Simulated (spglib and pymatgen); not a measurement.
K₂FeH₄(SO₅)₂: one structure

Consider the following.

```cif
data_H8Fe2K4O20S4
_chemical_formula_sum 'K4 Fe2 H8 S4 O20'
_space_group_name_H-M_alt 'P 1'
_space_group_IT_number 1
_cell_length_a 6.57200
_cell_length_b 7.46552
_cell_length_c 10.79971
_cell_angle_alpha 72.901
_cell_angle_beta 73.867
_cell_angle_gamma 69.755
loop_
_space_group_symop_operation_xyz
  'x, y, z'
loop_
_atom_site_label
_atom_site_type_symbol
_atom_site_fract_x
_atom_site_fract_y
_atom_site_fract_z
_atom_site_occupancy
K1 K 0.29190 0.24860 0.89960 1
K2 K 0.70810 0.75140 0.10040 1
K3 K 0.24000 0.76100 0.57780 1
K4 K 0.76000 0.23900 0.42220 1
Fe1 Fe 0.75310 0.52160 0.75120 1
Fe2 Fe 0.24690 0.47840 0.24880 1
H1 H 0.77370 0.15240 0.85930 1
H2 H 0.22630 0.84760 0.14070 1
H3 H 0.86720 0.17780 0.70400 1
H4 H 0.13280 0.82220 0.29600 1
H5 H 0.86350 0.81950 0.79590 1
H6 H 0.13650 0.18050 0.20410 1
H7 H 0.66520 0.91580 0.71410 1
H8 H 0.33480 0.08420 0.28590 1
S1 S 0.24960 0.72140 0.92740 1
S2 S 0.75040 0.27860 0.07260 1
S3 S 0.23090 0.26980 0.58410 1
S4 S 0.76910 0.73020 0.41590 1
O1 O 0.19290 0.56930 0.04740 1
O2 O 0.80710 0.43070 0.95260 1
O3 O 0.04280 0.84410 0.87890 1
O4 O 0.95720 0.15590 0.12110 1
O5 O 0.35600 0.84230 0.96050 1
O6 O 0.64400 0.15770 0.03950 1
O7 O 0.40270 0.61760 0.82080 1
O8 O 0.59730 0.38240 0.17920 1
O9 O 0.10460 0.40700 0.67700 1
O10 O 0.89540 0.59300 0.32300 1
O11 O 0.08240 0.16470 0.57390 1
O12 O 0.91760 0.83530 0.42610 1
O13 O 0.42750 0.13190 0.63570 1
O14 O 0.57250 0.86810 0.36430 1
O15 O 0.30580 0.39110 0.45210 1
O16 O 0.69420 0.60890 0.54790 1
O17 O 0.73710 0.22640 0.77240 1
O18 O 0.26290 0.77360 0.22760 1
O19 O 0.79210 0.80130 0.73230 1
O20 O 0.20790 0.19870 0.26770 1
```

### Question
Find the space group, the conventional cell and the occupied Wyckoff positions.

### Answer
Triclinic, point group -1, Pearson symbol aP38; the primitive cell holds 38 atoms. Sites, in one of the equivalent choices of origin:

Space group P-1 (No. 2); a = 6.5720 Å, b = 7.4655 Å, c = 10.7997 Å, α = 72.90°, β = 73.87°, γ = 69.76°

| atom | site | symmetry | x | y | z |
|---|---|---|---|---|---|
| K | 2i | 1 | 0.2919 | 0.2486 | 0.8996 |
| K | 2i | 1 | 0.7600 | 0.2390 | 0.4222 |
| Fe | 2i | 1 | 0.2469 | 0.4784 | 0.2488 |
| H | 2i | 1 | 0.2263 | 0.8476 | 0.1407 |
| H | 2i | 1 | 0.1328 | 0.8222 | 0.2960 |
| H | 2i | 1 | 0.1365 | 0.1805 | 0.2041 |
| H | 2i | 1 | 0.3348 | 0.0842 | 0.2859 |
| S | 2i | 1 | 0.7504 | 0.2786 | 0.0726 |
| S | 2i | 1 | 0.2309 | 0.2698 | 0.5841 |
| O | 2i | 1 | 0.1929 | 0.5693 | 0.0474 |
| O | 2i | 1 | 0.9572 | 0.1559 | 0.1211 |
| O | 2i | 1 | 0.6440 | 0.1577 | 0.0395 |
| O | 2i | 1 | 0.5973 | 0.3824 | 0.1792 |
| O | 2i | 1 | 0.1046 | 0.4070 | 0.6770 |
| O | 2i | 1 | 0.0824 | 0.1647 | 0.5739 |
| O | 2i | 1 | 0.4275 | 0.1319 | 0.6357 |
| O | 2i | 1 | 0.3058 | 0.3911 | 0.4521 |
| O | 2i | 1 | 0.2629 | 0.7736 | 0.2276 |
| O | 2i | 1 | 0.2079 | 0.1987 | 0.2677 |

The structure is the DFT-relaxed one (GGA, GGA+U or r2SCAN) of Materials Project entry mp-697221. By spglib and pymatgen, symprec 0.01 Å.
